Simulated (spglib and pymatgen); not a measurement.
Simulated powder pattern, Cu Kα, λ = 1.54184 Å (kinematic, ideal powder, no thermal factors, no anomalous dispersion; the 14 strongest lines at most, above 1 %, up to 2θ = 90°):

| 2θ (°) | I/Imax (%) |
|---|---|
| 28.78 | 23 |
| 32.37 | 11 |
| 35.25 | 17 |
| 35.48 | 50 |
| 41.02 | 72 |
| 41.23 | 100 |
| 41.29 | 54 |
| 46.19 | 31 |
| 46.43 | 14 |
| 67.34 | 22 |
| 75.10 | 22 |
| 75.24 | 19 |
| 88.98 | 11 |
| 89.51 | 11 |

### Question
Which structure gives this pattern?
A) TmZn, Pm-3m (No. 221), a = b = c = 3.4937 Å, α = β = γ = 90.00°
B) TmHg, Pm-3m (No. 221), a = b = c = 3.6444 Å, α = β = γ = 90.00°
C) TmZn2, Imma (No. 74), a = 4.3872 Å, b = 6.9022 Å, c = 7.4769 Å, α = β = γ = 90.00°
D) TmZn12, I4/mmm (No. 139), a = b = 8.7457 Å, c = 5.0916 Å, α = β = γ = 90.00°

### Answer
D, TmZn12, I4/mmm (No. 139), a = b = 8.7457 Å, c = 5.0916 Å, α = β = γ = 90.00°

Other candidates: TmZn, DFT-relaxed, Materials Project mp-2316; TmZn2, DFT-relaxed, Materials Project mp-569406; TmHg, DFT-relaxed, Materials Project mp-11475.

The structure is the DFT-relaxed one (GGA, GGA+U or r2SCAN) of Materials Project entry mp-1103916. Analysis: spglib and pymatgen, 0.01 Å.
